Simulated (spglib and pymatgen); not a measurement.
Simulated powder pattern, Cu Kα, λ = 1.54184 Å (kinematic, ideal powder, no thermal factors, no anomalous dispersion; the 14 strongest lines at most, above 1 %, up to 2θ = 90°):

```tsv
2θ (°)	I/Imax (%)
18.59	27
23.32	39
24.94	41
25.63	22
29.43	54
30.08	100
32.45	66
32.66	39
34.12	21
43.50	26
43.98	27
44.77	42
53.39	20
55.54	22
```

Problem. Pick the candidate that matches the pattern.
A. LaCoN3, C2/m (No. 12), a = 10.7188 Å, b = 4.0401 Å, c = 7.4474 Å, α = γ = 90.00°, β = 103.31°
B. Ce2MnN3, Immm (No. 71), a = 3.4783 Å, b = 3.8342 Å, c = 12.4103 Å, α = β = γ = 90.00°
C. LaMnN3, C2/m (No. 12), a = 11.0586 Å, b = 4.1607 Å, c = 7.0305 Å, α = γ = 90.00°, β = 120.30°
D. Mn3PdN, Pm-3m (No. 221), a = b = c = 3.9428 Å, α = β = γ = 90.00°

Solution. C, LaMnN3, C2/m (No. 12), a = 11.0586 Å, b = 4.1607 Å, c = 7.0305 Å, α = γ = 90.00°, β = 120.30°

Other candidates: Ce2MnN3, DFT-relaxed, Materials Project mp-10068; Mn3PdN, DFT-relaxed, Materials Project mp-10198; LaCoN3, DFT-relaxed, Materials Project mp-989643.

Coordinates from mp-989589 of the Materials Project (computed, not measured). By spglib and pymatgen, symprec 0.01 Å.
